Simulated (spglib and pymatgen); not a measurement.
NdTiGe: one structure

```
CELL_PARAMETERS angstrom
      4.11279     0.00000     0.00000
      0.00000     4.11279     0.00000
      0.00000     0.00000     8.04025
ATOMIC_POSITIONS crystal
  Nd 0.00000 0.50000 0.34872
  Nd 0.50000 0.00000 0.65128
  Ti 0.50000 0.50000 0.00000
  Ti 0.00000 0.00000 0.00000
  Ge 0.50000 0.00000 0.22569
  Ge 0.00000 0.50000 0.77431
```

Question: Compute the reciprocal basis b1, b2, b3 (a_i·b_j = 2π δ_ij).

Answer: rows in 1/Å:
```
1.5277  0.0000  0.0000
0.0000  1.5277  0.0000
0.0000  0.0000  0.7815
```

Zone volume 1.824 Å⁻³.

Question: How many irreducible k-points remain of a Γ-centred 6×6×4 mesh, with time reversal?

Answer: 30 of 144.

Coordinates from mp-22331 of the Materials Project (computed, not measured). By spglib and pymatgen, symprec 0.01 Å.
